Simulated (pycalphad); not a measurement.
All values are pycalphad results on the COST 507 light-alloy database (1999) (1 atm), not direct measurements. The data set is of 1999 and partly superseded. The system is extrapolated from its subsystems; higher-order compounds may be missing. Amounts are mole fractions of atoms.

Give the equilibrium state of Mg-3.35Zn-3.89Cr (at.%) at 1050 K.


```
T = 1050.00 K, P = 101325 Pa, N = 1 mol of atoms
G = -52523 J/mol, H = 29524 J/mol, S = 78.14 J/(mol K)  (SER reference)
chemical potentials (J/mol): Mg -51273, Zn -102214, Cr -39538
phase             fraction      x(Mg)      x(Zn)      x(Cr)
LIQUID              0.9611     0.9651     0.0349    2.4e-05
BCC_A2              0.0389   5.04e-05   4.74e-07     0.9999
```

Give the equilibrium state of Mg-3.35Zn-3.89Cr (at.%) at 530 K.

hcp, fraction 0.929, with 1.8 Zn, <0.01 Cr at.%; bcc, fraction 0.039, with <0.01 Zn, >99.99 Cr at.%; MGZN, fraction 0.032, with 52.0 Zn, no Cr at.%.

Database names, with the compositions (at.%) that they take in these runs: MGZN: Zn 52 Mg 48. BCC_A2 is bcc. An entry "none" or "no" means that the model of the phase leaves that element out.
